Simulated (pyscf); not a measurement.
Optimised with ωB97X-D3(BJ)/def2-SVP in PySCF. Correlated levels are frozen-core, on RHF or UHF. ΔMP2 is the change of the MP2 total energy from the triple- to the quadruple-zeta basis.

Q: PBE/def2-TZVP puts the barrier of `[CH3][CH]=[N]` [doublet] → `[CH]#[N]` + `[CH3]` [doublet] (bond scission; doublet surface; C–C broken, none formed) at 126.8 kJ/mol and the reaction energy at +116.1 kJ/mol, from the reactant's lowest minimum found. What do PBE0-D3(BJ)/def2-TZVP, ωB97M-D3(BJ)/def2-TZVP, CCSD(T)/def2-TZVPP + ΔMP2(QZVPP) give on the same structures?

A: PBE0-D3(BJ): ΔE‡ = 143.6 kJ/mol, ΔE = +126.6 kJ/mol; ωB97M-D3(BJ): ΔE‡ = 130.8 kJ/mol, ΔE = +102.7 kJ/mol; CCSD(T): ΔE‡ = 124.5 kJ/mol, ΔE = +89.1 kJ/mol. PBE's barrier lies among them. Its reaction energy lies among theirs. This is the saddle that the search found; another between the same sides may lie lower. The CCSD(T) − MP2 part came from the unnamed code, without density fitting, on the same reference. A UHF reference is spin-contaminated (<S²> up to 0.99), which harms MP2 most.
